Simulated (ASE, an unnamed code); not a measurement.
TiO2 (rutile type), crystal, target 1950 K and zero pressure, in several runs:
- A: the machine-learned potential CHGNet 0.3.0 (ASE), 96 atoms, 2.3 ps
- B: PBE (plane waves, PAW; the unnamed code), 96 atoms, 1.7 ps, cutoff 420 eV, k-points: Γ only, no spin polarisation or spin-orbit coupling
- C: r2SCAN (plane waves, PAW; the unnamed code), 72 atoms, 1.1 ps, cutoff 500 eV, k-points: Γ only, no spin polarisation or spin-orbit coupling [in the run: under uneven stress (diagonal components 1.8 GPa apart)]
Coordination counts bonds to each run's first minimum. On one frame of each DFT run, denser k-meshes moved the pressure by -0.04 to -0.04 GPa and the forces by up to 0.03 eV/Å rms.

```tsv
quantity	A	B	C
mean temperature	1914 ± 7 K	1953 ± 6 K	1912 ± 8 K
mean pressure	-0.18 ± 0.15 GPa	1.20 ± 0.14 GPa	0.15 ± 0.25 GPa
volume per atom	11.4 Å³	11.4 Å³	11.0 Å³
density	3.88 g/cm³	3.88 g/cm³	4.00 g/cm³
first peak of g(O-O)	2.84 Å, height 3.0	2.84 Å, height 3.0	2.80 Å, height 3.1
first peak of g(O-Ti)	1.91 Å, height 4.3	1.91 Å, height 4.4	1.91 Å, height 4.5
first peak of g(Ti-Ti)	3.07 Å, height 1.5	3.06 Å, height 1.4	3.10 Å, height 1.5
coordination of O	3.00 (3-fold 97 %)	3.01 (3-fold 97 %)	3.01 (3-fold 98 %)
coordination of Ti	6.00 (6-fold 95 %, 7-fold 3 %, 5-fold 3 %)	6.01 (6-fold 95 %, 7-fold 3 %, 5-fold 2 %)	6.02 (6-fold 96 %, 7-fold 3 %)
O-Ti-O angle	mean 105°, spread 32°, most frequent near 88°	mean 105°, spread 32°, most frequent near 88°	mean 105°, spread 32°, most frequent near 88°
Ti-O-Ti angle	mean 118°, spread 18°, most frequent near 128°	mean 118°, spread 18°, most frequent near 128°	mean 119°, spread 17°, most frequent near 128°
mean vibrational (phonon) frequency	10.8 THz	10.8 THz	11.3 THz
```
